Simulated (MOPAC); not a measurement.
A run for MOPAC: AM1 on CH3FOPb (SMILES C[O][Pb][F]), a point of a torsion scan.

```
AM1 1SCF PRECISE CHARGE=0 THREADS=1
CH3FOPb

C     -1.04700536 1    -0.12742102 1     0.10148754 1
O      0.17031579 1     0.53217946 1     0.08127239 1
Pb     2.08566758 1     1.13945144 1    -0.01656752 1
F      3.12411649 1     0.08584090 1     1.51642203 1
H     -1.33862774 1    -0.40694143 1    -0.91850147 1
H     -1.82042972 1     0.53289777 1     0.51214920 1
H     -1.00184488 1    -1.03313097 1     0.71800704 1
```

Output:

```
*******************************************************************************
 **                                                                           **
 **                              MOPAC v23.2.5                                **
 **                                                                           **
 *******************************************************************************
 ** MOPAC's Digital Object Identifier: https://doi.org/10.5281/zenodo.6511958 **
 **                                                                           **
 ** Please cite the open-source release paper for use of this MOPAC version:  **
 ** J. E. Moussa and J. J. P. Stewart (2026)                                  **
 ** MOPAC: An open-source semiempirical molecular orbital program             **
 ** J. Open Source Softw., 11(119), 8025, https://doi.org/10.21105/joss.08025 **
 *******************************************************************************

                              AM1 CALCULATION RESULTS

 *******************************************************************************
 *  AM1        - The AM1 Hamiltonian to be used
 *
 *
 *
 *                 CHARGE ON SYSTEM = 0
 *
 *
 *
 *  PRECISE    - TIGHTER CRITERIA TO BE USED
 *  1SCF       - DO 1 SCF AND THEN STOP
 *  THREADS=1  - MULTI-THREADING NOT USED
 *  T=         - A TIME OF 172800.0 SECONDS REQUESTED
 *  DUMP=N     - RESTART FILE WRITTEN EVERY 7200.0 SECONDS REQUESTED
 *******************************************************************************
AM1 1SCF PRECISE CHARGE=0 THREADS=1
 CH3FOPb

   ATOM   CHEMICAL          X               Y               Z
  NUMBER   SYMBOL      (ANGSTROMS)     (ANGSTROMS)     (ANGSTROMS)

     1       C         -1.04700536  *  -0.12742102  *   0.10148754  *
     2       O          0.17031579  *   0.53217946  *   0.08127239  *
     3      Pb          2.08566758  *   1.13945144  *  -0.01656752  *
     4       F          3.12411649  *   0.08584090  *   1.51642203  *
     5       H         -1.33862774  *  -0.40694143  *  -0.91850147  *
     6       H         -1.82042972  *   0.53289777  *   0.51214920  *
     7       H         -1.00184488  *  -1.03313097  *   0.71800704  *



          CARTESIAN COORDINATES

    NO.       ATOM           X           Y           Z

     1         C         -1.0470     -0.1274      0.1015
     2         O          0.1703      0.5322      0.0813
     3        Pb          2.0857      1.1395     -0.0166
     4         F          3.1241      0.0858      1.5164
     5         H         -1.3386     -0.4069     -0.9185
     6         H         -1.8204      0.5329      0.5121
     7         H         -1.0018     -1.0331      0.7180

  H: (AM1): M.J.S. DEWAR ET AL, J. AM. CHEM. SOC. 107 3902-3909 (1985)
  C: (AM1): M.J.S. DEWAR ET AL, J. AM. CHEM. SOC. 107 3902-3909 (1985)
  O: (AM1): M.J.S. DEWAR ET AL, J. AM. CHEM. SOC. 107 3902-3909 (1985)
  F: (AM1): M.J.S. DEWAR AND E. G. ZOEBISCH, THEOCHEM, 180, 1 (1988).
 Pb: (AM1): J. J. P. STEWART, J. MOL. MOD., 10, 155-164 (2004)

           Empirical Formula: C H3 O Pb F  =     7 atoms



      MOLECULAR POINT GROUP   :   C1


      RHF CALCULATION, NO. OF DOUBLY OCCUPIED LEVELS = 12


 -------------------------------------------------------------------------------
 AM1 1SCF PRECISE CHARGE=0 THREADS=1
 CH3FOPb



     1SCF WAS SPECIFIED, SO BFGS WAS NOT USED
     SCF FIELD WAS ACHIEVED


                              AM1 CALCULATION
                                                       MOPAC v23.2.5 Linux




          FINAL HEAT OF FORMATION =        -84.40910 KCAL/MOL =    -353.16769 KJ/MOL


          COSMO AREA              =        119.63 SQUARE ANGSTROMS
          COSMO VOLUME            =        102.43 CUBIC ANGSTROMS

          IONIZATION POTENTIAL    =          9.761150 EV
          HOMO LUMO ENERGIES (EV) =         -9.761 -1.075
          NO. OF FILLED LEVELS    =         12
          MOLECULAR WEIGHT        =        257.2325         POINT GROUP:  C1

          MOLECULAR DIMENSIONS (Angstroms)

            Atom       Atom       Distance
            H     5    F     4     5.10762
           Pb     3    H     7     2.87291
            H     6    F     4     1.67402


          SCF CALCULATIONS        =          1





   ATOM   CHEMICAL          X               Y               Z
  NUMBER   SYMBOL      (ANGSTROMS)     (ANGSTROMS)     (ANGSTROMS)

     1       C         -1.04700536  *  -0.12742102  *   0.10148754  *
     2       O          0.17031579  *   0.53217946  *   0.08127239  *
     3      Pb          2.08566758  *   1.13945144  *  -0.01656752  *
     4       F          3.12411649  *   0.08584090  *   1.51642203  *
     5       H         -1.33862774  *  -0.40694143  *  -0.91850147  *
     6       H         -1.82042972  *   0.53289777  *   0.51214920  *
     7       H         -1.00184488  *  -1.03313097  *   0.71800704  *

                             CARTESIAN COORDINATES

   1    C       -1.047005360    -0.127421020     0.101487540
   2    O        0.170315790     0.532179460     0.081272390
   3   Pb        2.085667580     1.139451440    -0.016567520
   4    F        3.124116490     0.085840900     1.516422030
   5    H       -1.338627740    -0.406941430    -0.918501470
   6    H       -1.820429720     0.532897770     0.512149200
   7    H       -1.001844880    -1.033130970     0.718007040


           Empirical Formula: C H3 O Pb F  =     7 atoms



      MOLECULAR POINT GROUP   :   C1


                  EIGENVALUES
 -43.14913 -35.90184 -26.19913 -18.57035 -14.59346 -14.55657 -14.13688 -11.43303
 -11.37657 -10.74588  -9.87101  -9.76115  -1.07512  -0.29470   0.77163   5.30971
   5.35747   5.49156   6.74438


              NET ATOMIC CHARGES AND DIPOLE CONTRIBUTIONS

  ATOM NO.   TYPE          CHARGE      No. of ELECS.   s-Pop       p-Pop
    1          C           0.038652        3.9613     1.20494     2.75641
    2          O          -0.726562        6.7266     1.83463     4.89193
    3         Pb           1.215723        2.7843     1.92193     0.86235
    4          F          -0.609261        7.6093     1.90821     5.70105
    5          H           0.023201        0.9768     0.97680
    6          H           0.030390        0.9696     0.96961
    7          H           0.027857        0.9721     0.97214
 DIPOLE           X         Y         Z       TOTAL
 POINT-CHG.     1.699     4.416    -4.731     6.691
 HYBRID        -1.043    -1.599     1.337     2.331
 SUM            0.656     2.816    -3.394     4.459


          ATOMIC ORBITAL ELECTRON POPULATIONS

     Atom    s        px        py        pz
    1  C   1.20494   0.85858   0.93578   0.96204
    2  O   1.83463   1.34669   1.69447   1.85076
    3 Pb   1.92193   0.22005   0.33288   0.30942
    4  F   1.90821   1.89082   1.90807   1.90217
    5  H   0.97680
    6  H   0.96961
    7  H   0.97214

 **********************
 *                    *
 * JOB ENDED NORMALLY *
 *                    *
 **********************




 == MOPAC DONE ==
```

The run finished.

Cost: roughly 0.010 core-seconds.
